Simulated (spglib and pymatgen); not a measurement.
Simulated powder pattern, Co Kα, λ = 1.79026 Å (kinematic, ideal powder, no thermal factors, no anomalous dispersion; the 14 strongest lines at most, above 1 %, up to 2θ = 90°):

```json
[
 {"2θ (°)": "15.89", "I/Imax (%)": "67"},
 {"2θ (°)": "22.51", "I/Imax (%)": "86"},
 {"2θ (°)": "22.58", "I/Imax (%)": "77"},
 {"2θ (°)": "27.61", "I/Imax (%)": "33"},
 {"2θ (°)": "27.73", "I/Imax (%)": "44"},
 {"2θ (°)": "35.96", "I/Imax (%)": "29"},
 {"2θ (°)": "36.05", "I/Imax (%)": "93"},
 {"2θ (°)": "39.60", "I/Imax (%)": "70"},
 {"2θ (°)": "48.84", "I/Imax (%)": "66"},
 {"2θ (°)": "49.07", "I/Imax (%)": "100"},
 {"2θ (°)": "51.78", "I/Imax (%)": "73"},
 {"2θ (°)": "51.89", "I/Imax (%)": "43"},
 {"2θ (°)": "54.58", "I/Imax (%)": "92"},
 {"2θ (°)": "71.82", "I/Imax (%)": "34"}
]
```

Problem. To which candidate does the pattern belong?
(A) Cs(MoS)3, P6₃/m (No. 176), a = b = 9.4229 Å, c = 4.4310 Å, α = β = 90.00°, γ = 120.00°
(B) K(MoS)3, P6₃/m (No. 176), a = b = 9.5916 Å, c = 4.4762 Å, α = β = 90.00°, γ = 120.00°
(C) Ga(MoS2)4, R3m, hexagonal axes (No. 160), a = b = 6.9871 Å, c = 16.8367 Å, α = β = 90.00°, γ = 120.00°
(D) Lu(Mo3S4)2, R-3, hexagonal axes (No. 148), a = b = 9.1445 Å, c = 11.2537 Å, α = β = 90.00°, γ = 120.00°

Solution. D, Lu(Mo3S4)2, R-3, hexagonal axes (No. 148), a = b = 9.1445 Å, c = 11.2537 Å, α = β = 90.00°, γ = 120.00°

Other candidates: K(MoS)3, DFT-relaxed, Materials Project mp-1103996; Cs(MoS)3, DFT-relaxed, Materials Project mp-561682; Ga(MoS2)4, DFT-relaxed, Materials Project mp-559694.

Coordinates from mp-1104347 of the Materials Project (computed, not measured). Worked out with spglib and pymatgen to 0.01 Å.
